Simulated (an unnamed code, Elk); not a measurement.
# Ni2SO (model structure): optical spectrum from first principles, part 3 of 3

Aim: the dielectric function of Ni2SO (model structure), and the optical constants that follow from it. The structure is a model built here, which may or may not match a known phase. It was built so: 1 of the 2 S atoms of the cell replaced by O in the P6_3/mmc structure of NiS. The cell is first relaxed with the unnamed code.

Elk 11.2.3 (patched build); DFT, PBE, all-electron APW+lo, Dirac cores, scalar-relativistic bands, independent-particle optical response without local fields.

So far. Step 3 (Ground state): There are states at the Fermi level within the smearing, so the occupations stay smeared and the carriers get a Drude term.

### 4. Independent particles

With the density converged, the vertical transitions are summed over the zone.

This step: DFT, PBE, all-electron APW+lo, Dirac cores, scalar-relativistic bands, independent-particle optical response without local fields (Elk 11.2.3 (patched build)).

The input, elk.in:

```
tasks
  121

optcomp
  1 1
  3 3

intraband
  .true.

xctype
  20

nempty
  14

lorbcnd
  .true.

rgkmax
  7.0

spinpol
  .true.

reducebf
  0.5

swidth
  0.0055124

wplot
  400 100 0
  0.0 1.10248

sppath
  './'

avec
  5.9721554095 0.0000000000 0.0000000000
  -2.9860777047 5.1720383000 0.0000000000
  0.0000000000 0.0000000000 9.6831972323

atoms
  3
  'Ni.in'
  2
  0.0000000000 0.0000000000 0.5055868600   0.000 0.000 0.001
  0.0000000000 0.0000000000 0.9944131400   0.000 0.000 0.001
  'S.in'
  1
  0.3333333333 0.6666666667 0.2500000000   0.000 0.000 0.000
  'O.in'
  1
  0.6666666667 0.3333333333 0.7500000000   0.000 0.000 0.000

ngridk
  7 7 4
```

On the command line:

```console
$ OMP_NUM_THREADS=2 elk
```

Log:

```text
┌─────────────────────────────────┐
│ Elk code version 11.2.3 started │
└─────────────────────────────────┘

Info(readinput): the functional depends on the density's gradient
 muffin-tin radial points multiplied by    2.00000
 (not where nrmtscf is given)

┌────────────────────┐
│ Current task : 121 │
└────────────────────┘
Info(checkmt): changed muffin-tin radius of species 1 (Ni) from   2.4000 to   2.1883
Info(checkmt): changed muffin-tin radius of species 2 (S) from   2.2000 to   2.0060

Info(findsymcrys): atomic basis shift (lattice) :
  0.6666666667      0.3333333333      0.7500000000
See GEOMETRY.OUT for new atomic positions

Info(dielectric):
 dielectric tensor written to EPSILON_ij.OUT
 optical conductivity written to SIGMA_ij.OUT
 plasma frequency written to PLASMA_ij.OUT
 for components
  i = 1, j = 1
  i = 3, j = 3

┌──────────────────┐
│ Elk code stopped │
└──────────────────┘
```

Read-outs, printed or worked out from the files:

| Quantity | Value |
| --- | --- |
| centre of weight of the strongest loss peak in the window | 22.49 eV |
| Drude plasma energy, first axis | 3.986 eV |

Sum at mesh points, not converged in k. The Im ε by photon energy; read off at these points:

| photon energy (eV) | E ∥ x | E ∥ z |
| --- | --- | --- |
| 1.0 | 36.7 | 42.9 |
| 2.0 | 15.6 | 17.1 |
| 3.0 | 5.51 | 11.3 |
| 4.0 | 3.14 | 3.85 |
| 5.0 | 7.28 | 4.24 |
| 5.8 | 7.59 | 4.58 |
| 6.0 | 6.35 | 4.20 |
| 7.0 | 3.00 | 2.18 |
| 8.0 | 2.81 | 3.02 |
| 9.0 | 4.69 | 4.58 |
| 10.0 | 5.15 | 3.26 |
| 10.4 | 5.60 | 2.31 |
| 11.0 | 4.40 | 3.12 |
| 12.0 | 4.20 | 3.49 |
| 13.0 | 2.70 | 4.75 |
| 14.0 | 2.13 | 2.80 |
| 15.0 | 1.32 | 2.04 |
| 16.0 | 1.30 | 1.28 |
| 17.0 | 1.37 | 1.06 |
| 18.0 | 1.05 | 1.23 |
| 19.0 | 0.955 | 0.802 |
| 20.0 | 0.709 | 0.661 |
| 21.0 | 0.529 | 0.639 |
| 22.0 | 0.542 | 0.604 |
| 23.0 | 0.421 | 0.539 |
| 24.0 | 0.456 | 0.549 |
| 25.0 | 0.390 | 0.458 |
| 26.0 | 0.469 | 0.398 |
| 27.0 | 0.434 | 0.416 |
| 28.0 | 0.380 | 0.391 |
| 29.0 | 0.338 | 0.324 |

Values under 1 per cm are given as 1; sum at mesh points, not converged in k. The absorption coefficient by photon energy:

| photon energy (eV) | E ∥ x (1/cm) | E ∥ z (1/cm) |
| --- | --- | --- |
| 0.97 | 4.6e5 | 5.0e5 |
| 2.02 | 6.7e5 | 7.3e5 |
| 3.00 | 6.4e5 | 9.6e5 |
| 3.98 | 3.5e5 | 7.2e5 |
| 5.03 | 8.3e5 | 7.6e5 |
| 6.00 | 1.1e6 | 9.6e5 |
| 6.97 | 8.6e5 | 5.8e5 |
| 8.03 | 6.9e5 | 7.1e5 |
| 9.00 | 1.1e6 | 1.1e6 |
| 9.97 | 1.5e6 | 1.3e6 |
| 11.03 | 1.8e6 | 1.2e6 |
| 12.00 | 1.9e6 | 1.2e6 |
| 12.97 | 1.8e6 | 1.9e6 |
| 14.03 | 1.9e6 | 2.1e6 |
| 15.00 | 1.8e6 | 2.0e6 |
| 15.97 | 1.5e6 | 1.9e6 |
| 17.02 | 1.8e6 | 1.6e6 |
| 18.00 | 1.4e6 | 1.7e6 |
| 18.98 | 1.7e6 | 1.5e6 |
| 20.02 | 1.4e6 | 1.2e6 |
| 21.00 | 1.1e6 | 1.1e6 |
| 21.98 | 1.1e6 | 1.0e6 |
| 23.02 | 8.5e5 | 9.4e5 |
| 24.00 | 8.0e5 | 9.7e5 |
| 24.98 | 7.1e5 | 8.9e5 |
| 26.02 | 8.3e5 | 7.2e5 |
| 27.00 | 7.6e5 | 7.7e5 |
| 27.98 | 6.9e5 | 8.1e5 |
| 29.02 | 6.9e5 | 6.3e5 |

The reflectivity at normal incidence has structure finer than the step of the table below, so its rows give means over 1 eV, whole bins alone (the curve runs from 0.3 to 29.9 eV). Peaks (eV: height): E ∥ x 5.9: 37.0, 11.1: 33.3, 12.2: 35.8, 14.9: 42.7, 17.0: 32.7, 18.8: 31.3; E ∥ z 9.4: 33.9, 15.7: 41.9.

Sum at mesh points, not converged in k. The reflectivity at normal incidence by photon energy; means over each step:

| photon energy (eV) | E ∥ x (%) | E ∥ z (%) |
| --- | --- | --- |
| 1 | 70.2 | 73.3 |
| 2 | 58.7 | 64.2 |
| 3 | 44.9 | 60.3 |
| 4 | 19.2 | 43.5 |
| 5 | 28.0 | 30.2 |
| 6 | 33.5 | 31.0 |
| 7 | 21.8 | 15.7 |
| 8 | 15.5 | 16.1 |
| 9 | 22.1 | 25.9 |
| 10 | 27.6 | 24.0 |
| 11 | 30.4 | 18.3 |
| 12 | 30.3 | 20.5 |
| 13 | 30.4 | 31.0 |
| 14 | 37.1 | 36.3 |
| 15 | 37.2 | 38.3 |
| 16 | 23.8 | 38.3 |
| 17 | 28.0 | 29.9 |
| 18 | 20.4 | 27.2 |
| 19 | 28.6 | 27.6 |
| 20 | 26.6 | 21.6 |
| 21 | 20.5 | 15.2 |
| 22 | 15.8 | 12.4 |
| 23 | 12.4 | 10.5 |
| 24 | 7.97 | 10.4 |
| 25 | 6.60 | 8.12 |
| 26 | 5.04 | 5.49 |
| 27 | 4.26 | 5.14 |
| 28 | 4.17 | 5.88 |
| 29 | 4.52 | 3.67 |

The loss function −Im 1/ε at q → 0 has structure finer than the step of the table below, so its rows give means over 1 eV, whole bins alone (the curve runs from 0.3 to 29.9 eV). Peaks (eV: height): E ∥ x 18.1: 0.943, 20.9: 1.96, 22.7: 2.14, 24.5: 1.73, 28.8: 1.21; E ∥ z 6.8: 0.458, 10.3: 0.416, 20.6: 1.81, 22.7: 1.66, 23.7: 1.68, 24.4: 1.72, 27.7: 1.38.

Sum at mesh points, not converged in k. Loss function −Im 1/ε at q → 0 against energy loss; means over each step:

| energy loss (eV) | E ∥ x | E ∥ z |
| --- | --- | --- |
| 1 | 0.0247 | 0.0180 |
| 2 | 0.0603 | 0.0446 |
| 3 | 0.170 | 0.0688 |
| 4 | 0.208 | 0.187 |
| 5 | 0.139 | 0.231 |
| 6 | 0.162 | 0.255 |
| 7 | 0.314 | 0.374 |
| 8 | 0.234 | 0.216 |
| 9 | 0.170 | 0.190 |
| 10 | 0.182 | 0.328 |
| 11 | 0.243 | 0.310 |
| 12 | 0.255 | 0.239 |
| 13 | 0.322 | 0.230 |
| 14 | 0.318 | 0.290 |
| 15 | 0.492 | 0.356 |
| 16 | 0.700 | 0.509 |
| 17 | 0.674 | 0.777 |
| 18 | 0.850 | 0.823 |
| 19 | 0.829 | 1.09 |
| 20 | 1.28 | 1.53 |
| 21 | 1.74 | 1.62 |
| 22 | 1.80 | 1.51 |
| 23 | 1.93 | 1.49 |
| 24 | 1.45 | 1.55 |
| 25 | 1.35 | 1.50 |
| 26 | 1.10 | 1.17 |
| 27 | 0.985 | 1.08 |
| 28 | 0.963 | 1.22 |
| 29 | 1.02 | 0.899 |

Optical constants at common wavelengths, from n + ik = √ε:

| wavelength (nm) | n x | k x | R (%) x | 1/α x | n z | k z | R (%) z | 1/α z |
| --- | --- | --- | --- | --- | --- | --- | --- | --- |
| 1550 | 3.91 | 5.176 | 69.3 | 24 nm | 4.09 | 6.065 | 73.9 | 20 nm |
| 800 | 2.21 | 3.707 | 63.2 | 17 nm | 2.64 | 4.939 | 71.9 | 13 nm |
| 633 | 2.46 | 3.166 | 55.3 | 16 nm | 2.36 | 3.621 | 61.3 | 14 nm |
| 532 | 1.71 | 3.147 | 60.3 | 13 nm | 2.10 | 3.495 | 61.5 | 12 nm |
| 405 | 1.25 | 2.052 | 46.1 | 16 nm | 1.64 | 3.187 | 61.7 | 10 nm |
| 365 | 1.17 | 1.446 | 31.2 | 20 nm | 1.25 | 2.781 | 61.0 | 10 nm |
| 193 | 1.34 | 1.647 | 34.6 | 9.3 nm | 1.04 | 1.264 | 27.8 | 12 nm |

In reflection the computed colour is light grey: x = 0.316, y = 0.341, luminous reflectivity 60 %.

### 5. Outcome

| Quantity | Value |
| --- | --- |
| Drude plasma energy, first axis | 3.99 eV |
| centre of weight of the strongest loss peak in the window, first axis | 22.5 eV |

**Reading.** At this level (PBE, independent particles) Ni2SO is a metal with a Drude plasma energy of 4.0 eV along x and 3.4 eV along z. The mesh is too coarse to trust the carriers' weight, the reflectivity or the colour to better than tens of per cent. The cell grew by 3.8 % in volume. Along x the bare Drude plasma energy is 4.0 eV; Re ε first rises through zero at 3.52 eV. Im ε is 3.1 there, so the loss peak at that energy is weak. In reflection the computed colour is light grey: x = 0.316, y = 0.341, luminous reflectivity 60 %. The carriers' damping of 0.15 eV is typed, not computed; at 0.8 eV the carriers give 11 % of Im ε along the first axis; the rest comes from the sum over bands, which at low energy also holds close bands and the noise of the mesh. The magnetic state comes from one start and need not be the lowest. The sum runs over mesh points 0.33 Å⁻¹ apart with no interpolation, so peaks are partly noise of the mesh, and the Drude plasma energy, a sum over the Fermi surface, isn't converged. Besides steps told in other documents, this task had 1 step that ran out of time and 1 run with a known fault of program or setting; those not told in a step above aren't shown.

[Machine, clock and banner lines and Python warnings are left out of the logs.]

[Logs are printed without paths, hosts, clocks, repeated set-up lines and the standing remarks that a program may print on its own settings, such as how far it seeks lower states.]

[Hosts, paths, dates, database ids (printed as entryN), source tags and the programs' standing remarks are cut or masked in the printed files.]
